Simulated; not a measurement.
DFT, PBE, plane waves, its soft PAW files of 3 December: La3(GePd)4, supercell, atoms displaced (from the phase in space group 71, mp-22729) (Ge4Pd4La3), 11 atoms. Basis and mesh were picked for this test and aren't claimed converged.

```json
{
 "cell": "12.94, 12.94, 12.94 Å; 161.1, 160.4, 27.4°",
 "distance_to_the_nearest_atom": "2.45 to 3.24 Å",
 "task": "single point",
 "k mesh": "4×4×6",
 "hamiltonian.xc": "pbe",
 "kind_of_files": "paw",
 "scf.occupations.method": "fermi_dirac",
 "scf.occupations.width": "0.05 eV",
 "output.forces": "true",
 "binding of workers (--pin)": "off",
 "k-point pools (--kpoint-pools)": "1",
 "memory maximum (--max-ram)": "8GiB",
 "accuracy": "medium (default)",
 "basis.precision": "auto (default)",
 "basis.xc_grid": "2 (default)",
 "scf.eigensolver.kind": "auto (default)",
 "scf.convergence.dr2_threshold": "2.35074e-07 (default)",
 "scf.lower_state_search": "light (default)",
 "k-points after symmetry": "52",
 "bands_at_the_start": "92",
 "electrons": "161",
 "plane waves at Γ": "4595",
 "cutoff (eV)": "420",
 "FFT grid": "30×30×90",
 "symmetry_operations": "1"
}
```

Settings of this run: scf.mixing.algorithm = broyden, scf.mixing.preconditioner = none, scf.algorithm = auto; 4 threads.

```tsv
iteration	dr2 (eV)	Hψ
1	5.77e3	17101
2	6.82e4	179799
3	3.27e3	115604
4	1.81e3	39017
5	1.36e3	29893
6	5.30e2	28715
7	4.15e2	14459
8	2.76e2	11616
9	2.17e2	10802
10	1.16e2	11881
11	3.08e1	43345
12	2.20e2	18843
13	1.39e2	6426
14	8.51e2	9433
…	…	…
21	1.75e0	8991
22	1.33e0	7197
23	8.98e-1	5904
24	1.09e0	6428
25	7.75e-1	6080
26	8.20e-1	5645
27	9.20e-1	7693
28	2.33e-1	19005
…	…	…
33	7.49e-5	7230
34	2.07e-5	8186
35	4.05e-5	7955
36	2.56e-5	6823
37	3.77e-6	6664
38	1.19e-6	8244
39	1.67e-6	6988
40	6.57e-8	42647
```

It converged after 40 SCF iterations (all cycles of the run, searches included).

### Question
The cycle is slow. Which setting should be changed?

### Answer
Several could match; the one computed here: scf.mixing.preconditioner = auto (default) (15 SCF iterations (all cycles of the run, searches included)) or scf.mixing.preconditioner = kerker (15 SCF iterations (all cycles of the run, searches included)), all else kept. The other changes of this size gave: scf.mixing.algorithm = auto (default) (25). The first change moves the result by: energy under 0.001 meV/atom, forces (largest component) 0.19 meV/Å. Counts are of single runs.

Keys are those of the program.
